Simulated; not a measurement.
## Bands, cutoff and cost in G0W0 for BaTlBrCl2 (perovskite-derived) (P4/mmm)

How do accuracy and time trade against each other in G0W0 on BaTlBrCl2 (perovskite-derived) (P4/mmm)?

Program: an electronic-structure code. Level of theory: G0W0 on PBEsol, plane waves, PAW. Results are calculated unless marked as measured.

## Step 1: Set-up

It takes space group P4/mmm (No. 123, tetragonal). The conventional cell has a = 5.766 Å, b = 5.766 Å, c = 6.129 Å, α = 90.00°, β = 90.00°, γ = 90.00°. Tl has 4 Br at 4.08 Å nearest. Nearest to Ba lie 4 Cl at 2.88 Å and 2 Br at 3.06 Å. Cl has 2 Ba at 2.88 Å nearest. Br has 2 Ba at 3.06 Å nearest. It derives from BaTlBr3. Farther neighbours and most contacts between anions are not listed.

The structure was relaxed with PBEsol-D3(BJ). The runs that relaxed it are not among those shown. Spin-orbit coupling is left out unless a step names it. The default PAW set here is soft_2. Its files were made with PBE.

## Step 2: 153 empty bands, screening to 48 eV

Now the one-shot GW correction: screening in the RPA, then the self-energy of the levels asked for.

Input file input.yaml:

```yaml
crystal:
  lattice:
    - [5.7659614978, 0.0, 0.0]
    - [0.0, 5.7659614978, 0.0]
    - [0.0, 0.0, 6.1285877857]
  atoms:
    - { symbol: Tl, position: [0.0, 0.0, 0.0] }
    - { symbol: Ba, position: [0.5, 0.5, 0.5] }
    - { symbol: Cl, position: [0.0, 0.5, 0.5] }
    - { symbol: Br, position: [0.5, 0.5, 0.0] }
    - { symbol: Cl, position: [0.5, 0.0, 0.5] }
kpoints:
  mp_grid: { grid: [2, 2, 2] }
hamiltonian:
  xc: pbesol
scf:
  occupations: { method: fixed }
gw:
  n_empty_bands: 153
  ecut_chi: 48
  qp_bands: [v2, c2]
  qp_kpoints: band_edges
  screening: { model: contour_deformation }
```

Launch:

```sh
> dft run input.yaml --threads 4 --pin off --max-ram 17510MiB --backend cpu --events-out ev --progress --plain --runs-dir out
```

Numbers of over 12 decimals in the logs are rounded to 6 here.

What it wrote:

```text
Engine: dft, aarch64-unknown-linux-gnu
Pseudopotentials: kind: paw
Pseudopotential: Tl, paw, valence charge 13, recommended cutoff 420 eV (normal), Tl.paw
Pseudopotential: Ba, paw, valence charge 10, recommended cutoff 420 eV (normal), Ba.paw
Pseudopotential: Cl, paw, valence charge 7, recommended cutoff 420 eV (normal), Cl.paw
Pseudopotential: Br, paw, valence charge 7, recommended cutoff 420 eV (normal), Br.paw
Functional definition: PBEsol
  exchange = pbesol_x
  correlation = pbesol_c
Crystal: 5 atoms, lattice volume = 203.753 Å³
Basis set: ecut = 420 eV, 3953 PW (Γ)
Bands: 27, of which v1, the nominal top of the filled ones, is band 22 counted from 1 (21 counted from 0)
Symmetry: 16 space group operations
Space group: P4/mmm (ITA 123), of the structure as read, at distance tolerance 5.9e-5 Å
k-points: 6 of 8
Non-local potential: Tl, projectors of the file, l = 0: 2, l = 1: 2, l = 2: 2, l = 3: 1
Non-local potential: Ba, projectors of the file, l = 0: 3, l = 1: 2, l = 2: 2, l = 3: 2
Non-local potential: Cl, projectors of the file, l = 0: 2, l = 1: 2, l = 2: 2
Non-local potential: Br, projectors of the file, l = 0: 2, l = 1: 2, l = 2: 2
PAW form: soft (Blöchl's): semilocal exchange-correlation on the pseudo side does not see the compensation charge
PAW frozen core: Tl, regenerated for the run's functional, and the local potential with it (the file was generated under x = pbe(κ = 0.804, μ = 0.219515), c = pbe(β = 0.066725))
PAW frozen core: Ba, regenerated for the run's functional, and the local potential with it (the file was generated under x = pbe(κ = 0.804, μ = 0.219515), c = pbe(β = 0.066725))
PAW frozen core: Cl, regenerated for the run's functional, and the local potential with it (the file was generated under x = pbe(κ = 0.804, μ = 0.219515), c = pbe(β = 0.066725))
PAW frozen core: Br, regenerated for the run's functional, and the local potential with it (the file was generated under x = pbe(κ = 0.804, μ = 0.219515), c = pbe(β = 0.066725))
PAW one-centre angular grid: Tl, 590 points (default); XC on 64 Gauss nodes
PAW one-centre angular grid: Ba, 194 points (default); XC on 64 Gauss nodes
PAW one-centre angular grid: Cl, 110 points (default); XC on 64 Gauss nodes
PAW one-centre angular grid: Br, 110 points (default); XC on 64 Gauss nodes
Initial density: superposition of atomic densities (neutral atoms: chi_scale 0, normalization atom), corrected by the library's trained network
Initial wavefunctions: pseudopotential atomic-orbital guess
Functional: x = pbesol(κ = 0.804, μ = 0.123457), c = pbesol(β = 0.046)
SCF iter   1: F=—  HF=-22024.191877 eV  |F-HF|=—  |Δ(HF+E_count)|=         —  Δρ=2.41e-3  dr2=2.17e-2  ethr=1.77e-3  ⟨swp⟩=4.8  Hψ=675  notcnv=0  defer=12
preconditioner: auto → Resta (q_TF=auto, 2.113 Å⁻¹)  ε∞=3.3  [insulator: Δε(μ)=3.280 eV  Ē_g=11.122 eV  n_scr=28 (ndim 8)  ℏωp=16.9 eV  f_vac=0.068  ε∞_Penn≈3.3]
SCF iter   2: F=—  HF=-22024.180717 eV  |F-HF|=—  |Δ(HF+E_count)|=   1.12e-2  Δρ=9.90e-4  dr2=5.64e-3  ethr=4.93e-5  ⟨swp⟩=2.0  Hψ=351  notcnv=0  defer=15
SCF iter   3: F=—  HF=-22024.178857 eV  |F-HF|=—  |Δ(HF+E_count)|=   1.86e-3  Δρ=3.02e-4  dr2=8.09e-4  ethr=1.28e-5  ⟨swp⟩=2.8  Hψ=258  notcnv=0  defer=15
SCF iter   4: F=—  HF=-22024.178662 eV  |F-HF|=—  |Δ(HF+E_count)|=   1.95e-4  Δρ=8.58e-5  dr2=2.68e-5  ethr=1.84e-6  ⟨swp⟩=2.5  Hψ=282  notcnv=0  defer=16
SCF iter   5: F=—  HF=-22024.178675 eV  |F-HF|=—  |Δ(HF+E_count)|=   1.30e-5  Δρ=2.37e-5  dr2=1.06e-6  ethr=6.10e-8  ⟨swp⟩=2.0  Hψ=250  notcnv=0  defer=14
SCF iter   6: F=—  HF=-22024.178676 eV  |F-HF|=—  |Δ(HF+E_count)|=   1.11e-6  Δρ=6.95e-6  dr2=1.27e-7  ethr=2.27e-10  ⟨swp⟩=11.3  Hψ=809  notcnv=0
SCF iter   7: F=-22024.178676 eV  HF=-22024.178676 eV  |F-HF|=2.10e-8  |Δ(HF+E_count)|=   2.63e-7  Δρ=1.54e-6  dr2=7.20e-9  ethr=2.27e-10  ⟨swp⟩=3.7  Hψ=435  notcnv=0
SCF 1 converged in 7 iterations: F = -22024.178676 eV  dr2 = 7.20e-9
  greatest PAW one-centre occupation: 0.968 electrons in one spin orbital (limit 2), on the Tl atom at site 0 (counted from 0), in its partial waves of l = 2
NSCF: frozen V_eff on 6 k-points
G₀W₀ screening: q 1/6
[... further progress lines ...]
SCF converged after 7 iterations
Free energy (F): -22024.178676 eV
Harris-Foulkes:  -22024.178676 eV  (|F-HF|=2.10e-8)
Internal energy: -22024.178676 eV  (E = F + TS)
E sigma→0 (E₀):  -22024.178676 eV
Fermi energy:    1.358277 eV
--- Per-component energies (eV) ---
  E_band       = -245.175541
  E_kinetic    = 957.344653
  E_local      = -2490.559718  (includes V_loc(G=0)·N_el)
  E_nonlocal   = 507.296413
  E_hartree    = 859.230422
  E_xc         = -869.812327
  E_vxc        = -624.535461  (∫ρ·V_xc dr)
  E_paw        = -18642.219236  (= ΣΔE_a)
  E_vpaw       = -313.181582  (= ΣTr[D̂ρ^β])
  E_aug_tail   = 0.000219  (compensation charges beyond the density's cutoff)
  E_ewald      = -2345.897934
  E_core_change = 0.438833  (= ΣΔE_core)
  E_smearing   = -0.000000  (= −TS)
  E_closure    = 0.000000  (closes the sum)
  Σ components = -22024.178676   (vs F -22024.178676, Δ=0.00e0)
--- Band table (eV; the first three rows and the last of 6) ---
  k-point 0: bands = [... 18 lower, 0.9399, 1.2576, 1.2576, 1.3583, 5.8532, 6.0289, 6.0289, 6.8046, ... 1 higher]
  k-point 1: bands = [... 18 lower, 0.7447, 0.7732, 1.2314, 1.2314, 4.7648, 5.7880, 5.7880, 7.0766, ... 1 higher]
  k-point 2: bands = [... 18 lower, 0.9076, 1.0223, 1.2560, 1.3292, 4.5659, 5.5172, 5.5284, 6.9276, ... 1 higher]
  k-point 5: bands = [... 18 lower, 0.0584, 1.2287, 1.2943, 1.2943, 5.7261, 5.8387, 5.8387, 8.6933, ... 1 higher]
--- G₀W₀: contour deformation, 5 samples at zero and on the imaginary axis and 1 off it, 8 q-points, 153 empty bands' worth ---
  eigenvalues of the whole cell's RPA ε∞ on this k-mesh (on a slab, of 1 + 4πα/V) = 3.1253, 3.2054, 3.2054; static W/v taken at q = 0 is 0.314434
  bands read: the sum over 175 bands ends inside a degenerate multiplet in 2 slots, whose members it reads at an even weight; the widest, k=0: bands 175 to 176 (counted from 1) at 1/2 each
  gw.qp_kpoints: band_edges: 6 of 6 stored k-points solved, in 1 pass; an edge of the gap read off the rows below is read off those points alone
    ik  band        ε_KS         Σx   Σc(E_QP)       V_xc       Z   E_QP_lin       E_QP  E_QP is
     0    21      1.2576   -21.6212     3.2412   -17.3970  0.7658     0.2526     0.2746  root
     0    22      1.3583   -20.4253     2.8953   -16.6112  0.7712     0.4205     0.4396  root
     0    23      5.8532    -6.0076    -3.0498   -10.2215  0.7988     7.0537     7.0174  root
     0    24      6.0289    -6.1742    -3.1284   -10.4792  0.7923     7.2476     7.2056  root
     1    21      1.2314   -21.7605     3.2721   -17.4964  0.7658     0.2169     0.2393  root
     1    22      1.2314   -21.7605     3.2721   -17.4964  0.7658     0.2169     0.2393  root
     1    23      4.7648    -4.6510    -2.8758    -8.4118  0.8215     5.6639     5.6497  root
     1    24      5.7880    -5.8867    -3.0436   -10.0555  0.8001     6.9461     6.9132  root
     2    21      1.2560   -21.5033     3.2184   -17.3022  0.7658     0.2512     0.2733  root
     2    22      1.3292   -20.3913     2.8886   -16.5804  0.7715     0.3877     0.4070  root
     2    23      4.5659    -4.6631    -2.8629    -8.3930  0.8216     5.4460     5.4329  root
     2    24      5.5172    -5.5978    -2.9587    -9.6441  0.8073     6.6317     6.6048  root
     3    21      1.2125   -21.7827     3.2649   -17.5235  0.7667     0.1956     0.2182  root
     3    22      1.3316   -19.7657     2.9565   -15.8196  0.7625     0.3187     0.3420  root
     3    23      5.0661    -5.7782    -2.8371    -9.5984  0.8115     6.0684     6.0492  root
     3    24      5.2425    -5.6585    -2.8639    -9.5277  0.8114     6.2686     6.2478  root
     4    21      1.2282   -20.6882     3.2932   -16.3202  0.7571     0.1254     0.1535  root
     4    22      1.2844   -20.3119     2.8612   -16.5259  0.7727     0.3401     0.3596  root
     4    23      5.2931    -4.7138    -2.9804    -8.7351  0.8136     6.3571     6.3338  root
     4    24      5.4775    -6.3506    -2.8782   -10.2713  0.8047     6.5448     6.5201  root
     5    21      1.2943   -19.8390     3.0074   -15.8311  0.7612     0.2699     0.2938  root
     5    22      1.2943   -19.8390     3.0074   -15.8311  0.7612     0.2699     0.2938  root
     5    23      5.7261    -6.1834    -2.9724   -10.2851  0.8009     6.8873     6.8554  root
     5    24      5.8387    -6.6043    -2.9955   -10.7328  0.7958     7.0065     6.9718  root
```

Run time: 9.4 s. Hardware: 4 threads of Arm Neoverse V1, shared host; peak memory 0.8 GiB; 34 s of CPU time.

Numbers from this step:

```yaml
bands_summed: 175
rpa_eps_infinity_on_this_mesh_eigenvalues: 3.125, 3.205, 3.205
plane_waves_in_the_screening_matrix: 155
q_points_in_the_mesh: 8
g0w0_gap_on_the_mesh: 4.993 eV
k_of_the_valence_top: 0, 0, 0
k_of_the_conduction_bottom: 0, -0.5, 0
starting_gap_on_the_mesh: 3.208 eV
z_at_the_valence_top: 0.7712
z_at_the_conduction_bottom: 0.8216
least_direct_g0w0_gap_on_the_computed_points: 5.026 eV
```

The gap on the mesh goes from 3.21 eV to 4.99 eV, a correction of +1.79 eV. Between the two edge states, bare exchange in place of the xc potential would open the gap by 7.54 eV, and correlation takes back 5.76 eV.

## Step 3: 608 empty bands, screening to 120 eV

Bands and screening cutoff are moved together, since each hides the error of the other.

Changes to input.yaml since step 2:

```diff
@@ -18,4 +18,4 @@
 gw:
-  n_empty_bands: 153
-  ecut_chi: 48
+  n_empty_bands: 608
+  ecut_chi: 120.0
   qp_bands: [v2, c2]
```

What it wrote:

```text
[...]
Crystal: 5 atoms, lattice volume = 203.753 Å³
Basis set: ecut = 420 eV, 3953 PW (Γ)
Bands: 27, of which v1, the nominal top of the filled ones, is band 22 counted from 1 (21 counted from 0)
[... 1 set-up line left out ...]
[...]
k-points: 6 of 8
[...]
SCF iter   1: F=—  HF=-22024.191877 eV  |F-HF|=—  |Δ(HF+E_count)|=         —  Δρ=2.41e-3  dr2=2.17e-2  ethr=1.77e-3  ⟨swp⟩=4.8  Hψ=675  notcnv=0  defer=12
[...]
SCF iter   7: F=-22024.178676 eV  HF=-22024.178676 eV  |F-HF|=2.10e-8  |Δ(HF+E_count)|=   2.63e-7  Δρ=1.54e-6  dr2=7.20e-9  ethr=2.27e-10  ⟨swp⟩=3.7  Hψ=435  notcnv=0
SCF 1 converged in 7 iterations: F = -22024.178676 eV  dr2 = 7.20e-9
[...]
NSCF: frozen V_eff on 6 k-points
G₀W₀ screening: q 1/6
[... further progress lines ...]
SCF converged after 7 iterations
Free energy (F): -22024.178676 eV
[...]
Internal energy: -22024.178676 eV  (E = F + TS)
E sigma→0 (E₀):  -22024.178676 eV
Fermi energy:    1.358277 eV
[...]
--- Band table (eV; the first three rows and the last of 6) ---
  k-point 0: bands = [... 18 lower, 0.9399, 1.2576, 1.2576, 1.3583, 5.8532, 6.0289, 6.0289, 6.8046, ... 1 higher]
  k-point 1: bands = [... 18 lower, 0.7447, 0.7732, 1.2314, 1.2314, 4.7648, 5.7880, 5.7880, 7.0766, ... 1 higher]
  k-point 2: bands = [... 18 lower, 0.9076, 1.0223, 1.2560, 1.3292, 4.5659, 5.5172, 5.5284, 6.9276, ... 1 higher]
  k-point 5: bands = [... 18 lower, 0.0584, 1.2287, 1.2943, 1.2943, 5.7261, 5.8387, 5.8387, 8.6933, ... 1 higher]
[...]
0    21      1.2576   -21.6212     2.8331   -17.3970  0.7582    -0.1808    -0.1335  root
     0    22      1.3583   -20.4253     2.4465   -16.6112  0.7642    -0.0551    -0.0093  root
     0    23      5.8532    -6.0076    -3.3285   -10.2215  0.7965     6.7583     6.7386  root
     0    24      6.0289    -6.1742    -3.4181   -10.4792  0.7902     6.9379     6.9159  root
     1    21      1.2314   -21.7605     2.8666   -17.4964  0.7583    -0.2139    -0.1661  root
     1    22      1.2314   -21.7605     2.8666   -17.4964  0.7583    -0.2139    -0.1661  root
     1    23      4.7648    -4.6510    -3.0780    -8.4118  0.8201     5.4555     5.4474  root
     1    24      5.7880    -5.8867    -3.3231   -10.0555  0.7981     6.6511     6.6336  root
[...]
5    21      1.2943   -19.8390     2.6333   -15.8311  0.7521    -0.1299    -0.0803  root
     5    22      1.2943   -19.8390     2.6333   -15.8311  0.7521    -0.1299    -0.0803  root
     5    23      5.7261    -6.1834    -3.2512   -10.2851  0.7984     6.5936     6.5766  root
     5    24      5.8387    -6.6043    -3.2958   -10.7328  0.7932     6.6888     6.6714  root
```

Wall time 91 s (4 threads); peak memory 3.1 GiB; 5.8 min of CPU time.

This step gave:

- bands summed: 630
- RPA ε∞ on this mesh (eigenvalues): 3.112, 3.193, 3.193
- plane waves in the screening matrix: 611
- q-points in the mesh: 8
- G0W0 gap on the mesh: 5.245 eV
- k of the valence top: 0, 0, 0
- k of the conduction bottom: 0, -0.5, 0
- starting gap on the mesh: 3.208 eV
- Z at the valence top: 0.7642
- Z at the conduction bottom: 0.8204
- least direct G0W0 gap on the computed points: 5.278 eV

Against the run with 2×2×2 mesh, 153 empty bands, screening to 48 eV, the gap moves by +0.25 eV.

## Step 4: Convergence and cost

Times are wall times on 4 threads of Arm Neoverse V1, shared host, good to a factor of about two.

| mesh | files | frequency | bands summed | cutoff (eV) | start (eV) | G0W0 (eV) | time | host memory (GiB) |
| --- | --- | --- | --- | --- | --- | --- | --- | --- |
| 2×2×2 | default PAW | contour deformation | 175 | 48 | 3.208 | 4.993 | 9.4 s | 0.80 |
| 2×2×2 | default PAW | contour deformation | 630 | 120 | 3.208 | 5.245 | 91 s | 3.1 |

The parts of the quasiparticle energy at the two band edges (eV; QP = start + Σx + Σc − Vxc):

| run | edge | start | Σx | Σc | Vxc | Z | QP |
| --- | --- | --- | --- | --- | --- | --- | --- |
| 175 bands | valence top | 1.36 | -20.43 | 2.90 | -16.61 | 0.77 | 0.44 |
| 175 bands | conduction bottom | 4.57 | -4.66 | -2.86 | -8.39 | 0.82 | 5.43 |
| 630 bands | valence top | 1.36 | -20.43 | 2.45 | -16.61 | 0.76 | -0.01 |
| 630 bands | conduction bottom | 4.57 | -4.66 | -3.06 | -8.39 | 0.82 | 5.24 |

## Step 5: Results

| Quantity | Value |
| --- | --- |
| 175 bands, 48 eV | 4.993 eV |
| 630 bands, 120 eV | 5.245 eV |
| estimated limit in bands and cutoff | 5.34 eV |
| mesh and start | 2×2×2, PBEsol |

**Reading.** A line in one over the bands through the two rungs gives 5.34 eV, +0.10 eV from the top rung; with two points alone it is an unchecked estimate. The rungs stand 0.35 eV (175 bands) and 0.10 eV (630 bands) from it. From 175 to 630 bands the gap moves by +0.25 eV while the time grows 9.7-fold. Σc changes by −0.45 eV at the valence top and −0.20 eV at the conduction bottom, so the valence edge carries most of the change. The 2×2×2 mesh is coarse for this cell (its supercell is 12 Å along the shortest edge). The RPA ε∞ on it, from the PBEsol start, is 3.11 and 3.19; such meshes misread the long-range screening, most where the gap is narrow. Where an edge is built on 6p states of lead, bismuth or thallium, scalar-relativistic gaps usually stand too wide, by a few tenths to over one eV. The many-body steps are scalar-relativistic: spin-orbit coupling is not in them.

[Paths, hosts, dates, memory and timing lines, banners, echoed tables and standing remarks are left out of the program output.]

[Logs are printed without paths, hosts, clocks, repeated set-up lines and the standing remarks that a program may print on its own settings, such as how far it seeks lower states.]

[Runs of the session that timed out or met a known fault of the program may be left out.]

[Cells called generated may have been cut or substituted from an entry of the Crystallography Open Database or the Materials Project.]

[Hosts, paths, dates, database ids (printed as entryN), source tags and the programs' standing remarks are cut or masked in the printed files.]
